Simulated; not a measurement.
The lowest singlet and triplet of C2H2 (SMILES [C]=C); geometries from B3LYP-D3(BJ)/def2-TZVP, each state relaxed from the structure named, with no frequency check.
Singlet (charge 0, multiplicity 1):
| atom | x (Å) | y (Å) | z (Å) |
|---|---|---|---|
| C | 0.8163 | -0.0092 | -0.0001 |
| C | -0.4744 | 0.0053 | 0.0000 |
| H | -1.0152 | 0.9487 | -0.0006 |
| H | -1.0362 | -0.9257 | 0.0008 |

A positive gap puts the triplet lower; no zero-point energy. R- takes a restricted singlet. U- takes an unrestricted singlet (broken symmetry where lower, unprojected). The triplet is unrestricted in single-reference levels.

Frozen-core correlation.

Programs: an electronic-structure code (Gaussian orbitals).

Q: One of these levels gives -2.284 eV for the gap E(singlet) − E(triplet), vertical, at the singlet's geometry. Which?
A. R-CCSD/cc-pVQZ
B. R-HF/cc-pVTZ
C. U-r2SCAN/def2-TZVPP
D. U-wB97M-V/def2-TZVPP

A: D, U-wB97M-V/def2-TZVPP. The others give -0.962 (R-HF/cc-pVTZ), -1.615 (U-r2SCAN/def2-TZVPP), -1.986 (R-CCSD/cc-pVQZ)

Doubts at one or more of the structures used: a restricted determinant that unrestricted orbitals would lower (R-HF/cc-pVTZ, R-CCSD/cc-pVQZ); a spin-contaminated determinant (R-HF/cc-pVTZ, R-CCSD/cc-pVQZ); T1 above 0.05 (R-CCSD/cc-pVQZ).

The program is an electronic-structure code.
